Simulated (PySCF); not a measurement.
HCl$_{5}$Si$_{2}$, charge +3, doublet, at a GFN2-xTB geometry of the parent state (a state made from the parent by changing its charge; the spin is typed, not shown lowest); PySCF with BLYP/STO-3G.

Input for PySCF:
```python
from pyscf import gto, scf, dft

mol = gto.Mole()
mol.atom = '''
    Cl    1.791773   -1.984946    0.642784
    Si    1.589230   -0.264871   -0.295013
    Cl    2.335305    1.329881    0.587760
    Si   -1.117582    0.179039   -0.238074
    Cl   -1.511829    0.235555    1.702890
    Cl   -1.282853    1.908107   -1.189136
    Cl   -1.823823   -1.399356   -1.203121
    H     1.751197   -0.315452   -1.736804
'''
mol.basis = 'sto-3g'
mol.charge = 3
mol.spin = 1
mol.verbose = 4
mol.build()

mf = dft.ROKS(mol)
mf.xc = 'blyp'
mf.kernel()
```

Output, abridged:

```
PySCF version 2.14.0

[INPUT] verbose = 4
[INPUT] num. atoms = 8
[INPUT] num. electrons = 111
[INPUT] charge = 3
[INPUT] spin (= nelec alpha-beta = 2S) = 1
[INPUT] symmetry False subgroup None
[INPUT] Mole.unit = angstrom
[INPUT] Symbol           X                Y                Z      unit          X                Y                Z       unit  Magmom
[...]
nuclear repulsion = 935.000932615084
number of shells = 36
number of NR pGTOs = 192
number of NR cGTOs = 64
basis = sto-3g
ecp = {}

******** <class 'pyscf.dft.roks.ROKS'> ********
method = ROKS
initial guess = minao
damping factor = 0
level_shift factor = 0
DIIS = <class 'pyscf.scf.diis.CDIIS'>
diis_start_cycle = 1
diis_space = 8
diis_damp = 0
SCF conv_tol = 1e-09
SCF conv_tol_grad = None
SCF max_cycles = 50
direct_scf = True
direct_scf_tol = 1e-13
num. doubly occ = 55  num. singly occ = 1
XC library pyscf.dft.libxc version 7.1.2
    S. Lehtola, C. Steigemann, M. J. T. Oliveira, and M. A. L. Marques,  SoftwareX 7, 1–5 (2018)
XC functionals = blyp
    A. D. Becke,  Phys. Rev. A 38, 3098 (1988)
    C. Lee, W. Yang, and R. G. Parr,  Phys. Rev. B 37, 785 (1988)
    B. Miehlich, A. Savin, H. Stoll, and H. Preuss,  Chem. Phys. Lett. 157, 200 (1989)
radial grids:
    Treutler-Ahlrichs [JCP 102, 346 (1995); DOI:10.1063/1.469408] (M4) radial grids

becke partition: Becke, JCP 88, 2547 (1988); DOI:10.1063/1.454033
pruning grids: <function nwchem_prune>
grids dens level: 3
symmetrized grids: False
atomic radii adjust function: <function treutler_atomic_radii_adjust>
small_rho_cutoff = 0
Set gradient conv threshold to 3.16228e-05
tot grids = 142568
init E= -2847.93242552314
[...]
cycle= 1 E= -2846.5090900274  delta_E= 1.42  |g|= 1.07  |ddm|= 2.72
[...]
cycle= 2 E= -2843.02499462234  delta_E= 3.48  |g|= 2.56  |ddm|= 5.41

WARN: HOMO -0.771796434962648 >= LUMO -0.776968873787683

cycle= 3 E= -2846.48793096157  delta_E= -3.46  |g|= 0.693  |ddm|= 4.67

WARN: HOMO -0.657453331097615 >= LUMO -0.752151387472492

cycle= 4 E= -2845.14812667042  delta_E= 1.34  |g|= 1.05  |ddm|= 4.43
[...]
cycle= 5 E= -2846.72535203097  delta_E= -1.58  |g|= 0.794  |ddm|= 4.09
[...]
cycle= 6 E= -2847.00424147169  delta_E= -0.279  |g|= 0.442  |ddm|= 1.95
[...]
cycle= 7 E= -2847.06737701821  delta_E= -0.0631  |g|= 0.337  |ddm|=  1.6

WARN: HOMO -0.778241929517899 >= LUMO -0.83045659007784

cycle= 8 E= -2846.64908783219  delta_E= 0.418  |g|= 0.567  |ddm|= 2.43
[...]
cycle= 9 E= -2846.99829151609  delta_E= -0.349  |g|= 0.414  |ddm|= 2.38
[...]

WARN: HOMO -0.776392056377695 >= LUMO -0.832338416800055

cycle= 26 E= -2846.59516882132  delta_E= 0.376  |g|= 0.613  |ddm|= 2.25
[...]
cycle= 27 E= -2847.02564566784  delta_E= -0.43  |g|= 0.365  |ddm|= 1.89
[...]
cycle= 28 E= -2846.8522687672  delta_E= 0.173  |g|= 0.646  |ddm|= 1.65
[...]
cycle= 29 E= -2847.03226721753  delta_E= -0.18  |g|= 0.34  |ddm|= 1.71
[...]
cycle= 30 E= -2847.0624311722  delta_E= -0.0302  |g|= 0.297  |ddm|= 1.49

WARN: HOMO -0.784100651859433 >= LUMO -0.833716875984791

cycle= 31 E= -2846.84614816246  delta_E= 0.216  |g|= 0.462  |ddm|= 2.42

WARN: HOMO -0.769200616667583 >= LUMO -0.824609340301553

cycle= 32 E= -2846.84972441535  delta_E= -0.00358  |g|= 0.309  |ddm|= 2.31
[...]
cycle= 33 E= -2847.10745141592  delta_E= -0.258  |g|= 0.239  |ddm|= 1.86

WARN: HOMO -0.763341239717873 >= LUMO -0.764372666180819

cycle= 34 E= -2845.90286901806  delta_E=  1.2  |g|=  1.1  |ddm|= 2.63
[...]
cycle= 35 E= -2847.08574938052  delta_E= -1.18  |g|= 0.283  |ddm|= 2.35
[...]
cycle= 36 E= -2847.0780824292  delta_E= 0.00767  |g|= 0.321  |ddm|= 1.28
[...]
cycle= 37 E= -2847.14470859402  delta_E= -0.0666  |g|= 0.137  |ddm|= 1.02

WARN: HOMO -0.783678720781615 >= LUMO -0.829935188187907

cycle= 38 E= -2846.56667343745  delta_E= 0.578  |g|= 0.637  |ddm|= 2.42
[...]
cycle= 39 E= -2846.90885367213  delta_E= -0.342  |g|= 0.568  |ddm|= 2.41
[...]
cycle= 40 E= -2847.04513800058  delta_E= -0.136  |g|= 0.336  |ddm|= 0.466

WARN: HOMO -0.782868293737476 >= LUMO -0.835268320297147

cycle= 41 E= -2846.96464196457  delta_E= 0.0805  |g|= 0.234  |ddm|= 2.42

WARN: HOMO -0.779044058947095 >= LUMO -0.834288853630898

cycle= 42 E= -2846.6236172835  delta_E= 0.341  |g|= 0.606  |ddm|=  2.3
[...]
cycle= 43 E= -2847.03824711794  delta_E= -0.415  |g|= 0.352  |ddm|= 1.78
[...]
cycle= 44 E= -2847.04242674841  delta_E= -0.00418  |g|= 0.33  |ddm|= 0.565
[...]
cycle= 45 E= -2847.03670202346  delta_E= 0.00572  |g|= 0.34  |ddm|= 0.158

WARN: HOMO -0.776209834539832 >= LUMO -0.829587742728861

cycle= 46 E= -2846.89808316121  delta_E= 0.139  |g|= 0.451  |ddm|= 2.37

WARN: HOMO -0.774974013076088 >= LUMO -0.830505415832904

cycle= 47 E= -2846.62304765989  delta_E= 0.275  |g|= 0.588  |ddm|= 2.21
[...]
cycle= 48 E= -2847.04108383476  delta_E= -0.418  |g|= 0.326  |ddm|= 2.41
[...]
cycle= 49 E= -2847.07623842077  delta_E= -0.0352  |g|= 0.243  |ddm|= 1.29
[...]
cycle= 50 E= -2845.80346060422  delta_E= 1.27  |g|= 1.08  |ddm|=  2.8
SCF not converged.
SCF energy = -2845.80346060422
```

Convergence was not reached.
